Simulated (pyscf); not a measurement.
Structures and frequencies: ωB97X-D3(BJ)/def2-SVP in PySCF.

Question: For the elementary gas-phase step H₃C–CH₂–O–SiH₃ + water (H₂O) -> H₃C–CH₂–O–SiH₂–OH + hydrogen (H₂) (singlet surface; H–Si, H–O broken, O–Si, H–H formed), what barrier and reaction energy does ωB97M-D3(BJ)/def2-TZVP give, measured from the separated reactants?

Answer: ΔE‡ = 1.32 eV, ΔE = -0.95 eV. Zero-point energy shifts the barrier by 0.00 eV. It is a four-centre exchange, with an imaginary mode of 1240i cm⁻¹. H₃C–CH₂–O–SiH₃ lies 0.79 eV over its isomer H₃C–CH₂–SiH₂–OH, and others may lie lower still (electronic energy, ωB97M-D3(BJ)). H₃C–CH₂–O–SiH₂–OH lies 1.48 eV over its isomer H₃C–Si(CH₃)(OH)–OH, and others may lie lower still (electronic energy, ωB97M-D3(BJ)). One saddle was located; it need not be the lowest between these sides.
